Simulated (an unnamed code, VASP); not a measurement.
# Pb2C: VASP beside the unnamed code, part 2 of 2

One calculation is typed for both programs; each brings its own data sets. How far apart do they land? The cell is generated by rule, not measured, and may not be a known phase. The cell is taken from a series of runs on this material, whose earlier steps may have relaxed, scaled, displaced or heated it; both programs get it as it stands.

VASP 6.6.1 and the unnamed code.

So far: Starting point; the unnamed code: zone-centre phonons, PBEsol; VASP: zone-centre phonons, PBEsol.

## (3) VASP: zone-centre phonons, PBEsol (continued)

Level of this step: PBEsol; plane waves and PAW (C, Pb_d); invented cell (VASP).

Numbers of over 12 decimals in the logs are rounded to 6 here.

From OUTCAR (step 3):

```text
ion  position               nearest neighbor table
   1  0.000  0.000  0.000-   5 2.29   6 2.29   5 2.29   6 2.29
   2  0.500  0.500  0.500-   3 2.29   4 2.29   4 2.29   3 2.29
   3  0.000  0.500  0.631-   2 2.29   2 2.29   6 3.60   6 3.60   6 3.60   6 3.60   4 3.78   4 3.78
                             4 3.78   4 3.78
   4  0.500  0.000  0.369-   2 2.29   2 2.29   5 3.60   5 3.60   5 3.60   5 3.60   3 3.78   3 3.78
                             3 3.78   3 3.78
   5  0.000  0.500  0.131-   1 2.29   1 2.29   4 3.60   4 3.60   4 3.60   4 3.60   6 3.78   6 3.78
                             6 3.78   6 3.78
   6  0.500  0.000  0.869-   1 2.29   1 2.29   3 3.60   3 3.60   3 3.60   3 3.60   5 3.78   5 3.78
                             5 3.78   5 3.78

  LATTYP: Found a simple tetragonal cell.
 ALAT       =     3.6611191444
 C/A-ratio  =     2.8730511556

 Subroutine GETGRP returns: Found 16 space group operations
 (whereof  8 operations were pure point group operations)

The static configuration has the point symmetry D_2d.
 The point group associated with its full space group is D_4h.

 Found     63 irreducible k-points:

   k-points           NKPTS =     63   k-points in BZ     NKDIM =     63   number of bands    NBANDS=     39

   dimension x,y,z NGX =    30 NGY =   30 NGZ =   84
   dimension x,y,z NGXF=    60 NGYF=   60 NGZF=  168

   ENCUT  =  600.0 eV  44.10 Ry    6.64 a.u.   7.31  7.31 21.01*2*pi/ulx,y,z

   NELECT =      64.0000    total number of electrons

 k-points in reciprocal lattice and weights: Automatic mesh
   0.00000000  0.00000000  0.00000000       0.003
   0.10000000  0.00000000  0.00000000       0.010
   0.20000000  0.00000000  0.00000000       0.010
   0.30000000  0.00000000  0.00000000       0.010
   0.40000000  0.00000000  0.00000000       0.010
   0.50000000  0.00000000  0.00000000       0.005
   0.10000000  0.10000000  0.00000000       0.010
   0.20000000  0.10000000  0.00000000       0.020
   0.30000000  0.10000000  0.00000000       0.020
[...]
0.50000000  0.40000000  0.50000000       0.010
   0.50000000  0.50000000  0.50000000       0.003

 average (electrostatic) potential at core
       1 -48.5660       2 -48.5660       3 -90.5440       4 -90.5440       5 -90.5440
       6 -90.5440

 Eigenvectors and eigenvalues of the dynamical matrix
 ----------------------------------------------------

   1 f  =   14.418922 THz    90.596757 2PiTHz  480.963457 cm-1    59.631842 meV
             X         Y         Z           dx          dy          dz
      0.000000  0.000000  0.000000    -0.000000    0.000000    0.697829
      1.830560  1.830560  5.259291     0.000000   -0.000000   -0.697829
      0.000000  1.830560  6.638236    -0.000000    0.000000    0.080732
      1.830560  0.000000  3.880347    -0.000000    0.000000    0.080732
      0.000000  1.830560  1.378944    -0.000000    0.000000   -0.080732
      1.830560  0.000000  9.139638     0.000000   -0.000000   -0.080732

   2 f  =   13.189751 THz    82.873651 2PiTHz  439.962743 cm-1    54.548403 meV
             X         Y         Z           dx          dy          dz
      0.000000  0.000000  0.000000    -0.000000   -0.000000   -0.697049
      1.830560  1.830560  5.259291     0.000000    0.000000   -0.697049
      0.000000  1.830560  6.638236    -0.000000   -0.000000    0.084032
      1.830560  0.000000  3.880347    -0.000000   -0.000000    0.084032
      0.000000  1.830560  1.378944     0.000000    0.000000    0.084032
      1.830560  0.000000  9.139638     0.000000    0.000000    0.084032

   3 f  =   12.711816 THz    79.870692 2PiTHz  424.020524 cm-1    52.571821 meV
             X         Y         Z           dx          dy          dz
      0.000000  0.000000  0.000000    -0.623217   -0.293374    0.000000
      1.830560  1.830560  5.259291     0.623217    0.293374    0.000000
      0.000000  1.830560  6.638236    -0.144335   -0.003886    0.000000
      1.830560  0.000000  3.880347    -0.008255   -0.067944    0.000000
      0.000000  1.830560  1.378944     0.008255    0.067944   -0.000000
      1.830560  0.000000  9.139638     0.144335    0.003886   -0.000000

   4 f  =   12.711816 THz    79.870692 2PiTHz  424.020524 cm-1    52.571821 meV
             X         Y         Z           dx          dy          dz
      0.000000  0.000000  0.000000    -0.293374    0.623217    0.000000
      1.830560  1.830560  5.259291     0.293374   -0.623217    0.000000
      0.000000  1.830560  6.638236    -0.067944    0.008255    0.000000
      1.830560  0.000000  3.880347    -0.003886    0.144335    0.000000
      0.000000  1.830560  1.378944     0.003886   -0.144335   -0.000000
      1.830560  0.000000  9.139638     0.067944   -0.008255    0.000000

   5 f  =   12.579256 THz    79.037795 2PiTHz  419.598809 cm-1    52.023599 meV
             X         Y         Z           dx          dy          dz
      0.000000  0.000000  0.000000     0.220715   -0.652079   -0.000000
      1.830560  1.830560  5.259291     0.220715   -0.652079   -0.000000
      0.000000  1.830560  6.638236    -0.051757    0.004003   -0.000000
      1.830560  0.000000  3.880347    -0.001355    0.152911   -0.000000
      0.000000  1.830560  1.378944    -0.001355    0.152911   -0.000000
      1.830560  0.000000  9.139638    -0.051757    0.004003   -0.000000

   6 f  =   12.579256 THz    79.037795 2PiTHz  419.598809 cm-1    52.023599 meV
             X         Y         Z           dx          dy          dz
      0.000000  0.000000  0.000000    -0.652079   -0.220715    0.000000
      1.830560  1.830560  5.259291    -0.652079   -0.220715    0.000000
      0.000000  1.830560  6.638236     0.152911    0.001355   -0.000000
      1.830560  0.000000  3.880347     0.004003    0.051757   -0.000000
      0.000000  1.830560  1.378944     0.004003    0.051757    0.000000
      1.830560  0.000000  9.139638     0.152911    0.001355    0.000000

   7 f  =    3.568515 THz    22.421642 2PiTHz  119.032851 cm-1    14.758186 meV
             X         Y         Z           dx          dy          dz
      0.000000  0.000000  0.000000     0.000000    0.000000    0.000000
      1.830560  1.830560  5.259291    -0.000000   -0.000000    0.000000
      0.000000  1.830560  6.638236    -0.000000    0.000000    0.500000
      1.830560  0.000000  3.880347    -0.000000   -0.000000   -0.500000
      0.000000  1.830560  1.378944     0.000000    0.000000    0.500000
      1.830560  0.000000  9.139638     0.000000   -0.000000   -0.500000

   8 f  =    3.393340 THz    21.320983 2PiTHz  113.189632 cm-1    14.033720 meV
             X         Y         Z           dx          dy          dz
      0.000000  0.000000  0.000000     0.000000   -0.000000    0.000000
      1.830560  1.830560  5.259291    -0.000000    0.000000    0.000000
      0.000000  1.830560  6.638236    -0.000000    0.000000   -0.500000
      1.830560  0.000000  3.880347     0.000000    0.000000    0.500000
      0.000000  1.830560  1.378944    -0.000000   -0.000000    0.500000
      1.830560  0.000000  9.139638     0.000000   -0.000000   -0.500000

   9 f  =    1.643882 THz    10.328816 2PiTHz   54.834007 cm-1     6.798547 meV
             X         Y         Z           dx          dy          dz
      0.000000  0.000000  0.000000    -0.062149    0.020207   -0.000000
      1.830560  1.830560  5.259291     0.062149   -0.020207    0.000000
      0.000000  1.830560  6.638236     0.302511    0.194218    0.000000
      1.830560  0.000000  3.880347    -0.597346   -0.098357    0.000000
      0.000000  1.830560  1.378944     0.597346    0.098357    0.000000
      1.830560  0.000000  9.139638    -0.302511   -0.194218   -0.000000

  10 f  =    1.643882 THz    10.328816 2PiTHz   54.834007 cm-1     6.798547 meV
             X         Y         Z           dx          dy          dz
      0.000000  0.000000  0.000000     0.020207    0.062149    0.000000
      1.830560  1.830560  5.259291    -0.020207   -0.062149    0.000000
      0.000000  1.830560  6.638236    -0.098357    0.597346    0.000000
      1.830560  0.000000  3.880347     0.194218   -0.302511    0.000000
      0.000000  1.830560  1.378944    -0.194218    0.302511    0.000000
      1.830560  0.000000  9.139638     0.098357   -0.597346    0.000000

  11 f  =    1.520792 THz     9.555417 2PiTHz   50.728156 cm-1     6.289487 meV
             X         Y         Z           dx          dy          dz
      0.000000  0.000000  0.000000     0.000000    0.000000   -0.114172
      1.830560  1.830560  5.259291    -0.000000   -0.000000    0.114172
      0.000000  1.830560  6.638236    -0.000000    0.000000    0.493439
      1.830560  0.000000  3.880347     0.000000   -0.000000    0.493439
      0.000000  1.830560  1.378944    -0.000000    0.000000   -0.493439
      1.830560  0.000000  9.139638    -0.000000   -0.000000   -0.493439

  12 f  =    0.943646 THz     5.929103 2PiTHz   31.476646 cm-1     3.902605 meV
             X         Y         Z           dx          dy          dz
      0.000000  0.000000  0.000000     0.014875    0.108883    0.000000
      1.830560  1.830560  5.259291     0.014875    0.108883    0.000000
      0.000000  1.830560  6.638236     0.065225   -0.501032    0.000000
      1.830560  0.000000  3.880347    -0.068448    0.477441    0.000000
      0.000000  1.830560  1.378944    -0.068448    0.477441    0.000000
      1.830560  0.000000  9.139638     0.065225   -0.501032    0.000000

  13 f  =    0.943646 THz     5.929103 2PiTHz   31.476646 cm-1     3.902605 meV
             X         Y         Z           dx          dy          dz
      0.000000  0.000000  0.000000     0.108883   -0.014875   -0.000000
      1.830560  1.830560  5.259291     0.108883   -0.014875    0.000000
      0.000000  1.830560  6.638236     0.477441    0.068448    0.000000
      1.830560  0.000000  3.880347    -0.501032   -0.065225    0.000000
      0.000000  1.830560  1.378944    -0.501032   -0.065225   -0.000000
      1.830560  0.000000  9.139638     0.477441    0.068448   -0.000000
    [... 43 further lines ...]
      0.000000  1.830560  1.378944     0.000000   -0.000000   -0.492888
      1.830560  0.000000  9.139638     0.000000   -0.000000   -0.492888

 ELASTIC MODULI CONTR FROM IONIC RELAXATION (kBar)
 Direction    XX          YY          ZZ          XY          YZ          ZX
 --------------------------------------------------------------------------------
 XX        -141.7801    -28.4493   -202.0307      0.0000     -0.0000      0.0000
 YY         -28.4493   -141.7801   -202.0307      0.0000      0.0000     -0.0000
 ZZ        -202.0307   -202.0307   -479.5461      0.0000     -0.0000      0.0000
 XY           0.0000      0.0000      0.0000      0.0000      0.0000      0.0000
 YZ          -0.0000      0.0000     -0.0000      0.0000   -325.8878      0.0000
 ZX           0.0000     -0.0000      0.0000      0.0000     -0.0000   -316.0284
 --------------------------------------------------------------------------------
```

## (4) Side by side

Known differences besides the potentials themselves: the cutoff is 420 eV in the unnamed code and 600 eV in VASP; the unnamed code makes its cores anew for this functional, VASP keeps those of its PBE data sets. Total energies have different zeros and are not compared.

The two programs side by side:

```
                    quantity  unnamed  VASP  difference
  optical mode 1 to 2 (cm⁻¹)    27.7   27.7        +0.1
  optical mode 3 to 4 (cm⁻¹)    31.7   31.5        +0.2
       optical mode 5 (cm⁻¹)    50.2   50.7     -1.00 %
  optical mode 6 to 7 (cm⁻¹)    54.8   54.8     -0.08 %
       optical mode 8 (cm⁻¹)   112.5  113.2     -0.63 %
       optical mode 9 (cm⁻¹)   118.7  119.0     -0.25 %
optical mode 10 to 11 (cm⁻¹)   420.3  419.6     +0.17 %
optical mode 12 to 13 (cm⁻¹)   424.1  424.0     +0.03 %
      optical mode 14 (cm⁻¹)   440.1  440.0     +0.03 %
      optical mode 15 (cm⁻¹)   481.9  481.0     +0.19 %
```

Modes are paired by rising frequency, not by their patterns, so a pair may set unlike modes beside each other; they are those without the splitting of longitudinal modes.

## (5) Results

```
r.m.s. difference of the optical zone-centre modes, each program's sorted by frequency (zone-centre phonons, PBEsol) : 0.44 cm⁻¹
difference in optical mode 5 (zone-centre phonons, PBEsol)                                                           : -1.0 %
```

What this shows: The r.m.s. difference of the optical zone-centre modes, each program's sorted by frequency is 0.44 cm⁻¹ (zone-centre phonons, PBEsol). Among the rows given in per cent, the largest difference of the zone-centre phonons, PBEsol pair is in optical mode 5, -1.0 %. Such differences can come from data sets, numerical settings and the points named under the comparisons, not from the functional's error against experiment.

[Lines on the potential files, build, host, timing and source positions are cut from VASP's logs without a mark.]

[Logs are printed without paths, hosts, clocks, repeated set-up lines and the standing remarks that a program may print on its own settings, such as how far it seeks lower states.]

[Hosts, paths, dates, database ids (printed as entryN), source tags and the programs' standing remarks are cut or masked in the printed files.]

[VASP runs that did not converge can be left out without a line of their own.]
